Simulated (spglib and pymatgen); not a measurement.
# TbSF structure problem

Space group P4/nmm, origin choice 1 (No. 129); a = b = 3.7863 Å, c = 6.8232 Å, α = β = γ = 90.00°

```
atom  site  symmetry       x       y       z
----  ----  --------  ------  ------  ------
Tb      2c       4mm  0.5000  0.0000  0.2270
S       2c       4mm  0.0000  0.5000  0.3541
F       2a      -4m2  0.0000  0.0000  0.0000
```

### Question
Which lines does a powder of this crystal give with Fe Kα radiation (λ = 1.93735 Å)?

### Answer
Simulated powder pattern, Fe Kα, λ = 1.93735 Å (kinematic, ideal powder, no thermal factors, no anomalous dispersion; the 30 strongest lines at most, above 1 %, up to 2θ = 90°):

```json
[
 {"2θ (°)": "16.32", "d (Å)": "6.823", "I/Imax (%)": "3.9", "hkl": "(001)"},
 {"2θ (°)": "32.99", "d (Å)": "3.412", "I/Imax (%)": "32", "hkl": "(002)"},
 {"2θ (°)": "34.03", "d (Å)": "3.311", "I/Imax (%)": "100", "hkl": "(101)"},
 {"2θ (°)": "42.42", "d (Å)": "2.677", "I/Imax (%)": "50", "hkl": "(110)"},
 {"2θ (°)": "44.94", "d (Å)": "2.535", "I/Imax (%)": "17", "hkl": "(102)"},
 {"2θ (°)": "54.76", "d (Å)": "2.106", "I/Imax (%)": "53", "hkl": "(112)"},
 {"2θ (°)": "59.58", "d (Å)": "1.950", "I/Imax (%)": "32", "hkl": "(103)"},
 {"2θ (°)": "61.55", "d (Å)": "1.893", "I/Imax (%)": "26", "hkl": "(200)"},
 {"2θ (°)": "67.95", "d (Å)": "1.733", "I/Imax (%)": "2.8", "hkl": "(113)"},
 {"2θ (°)": "69.20", "d (Å)": "1.706", "I/Imax (%)": "3.3", "hkl": "(004)"},
 {"2θ (°)": "71.63", "d (Å)": "1.655", "I/Imax (%)": "16", "hkl": "(202)"},
 {"2θ (°)": "72.23", "d (Å)": "1.643", "I/Imax (%)": "27", "hkl": "(211)"},
 {"2θ (°)": "77.05", "d (Å)": "1.555", "I/Imax (%)": "6.7", "hkl": "(104)"},
 {"2θ (°)": "79.38", "d (Å)": "1.517", "I/Imax (%)": "6.6", "hkl": "(212)"},
 {"2θ (°)": "84.65", "d (Å)": "1.439", "I/Imax (%)": "4.3", "hkl": "(114)"}
]
```

Structure: Materials Project mp-10930, relaxed with DFT. Worked out with spglib and pymatgen to 0.01 Å.
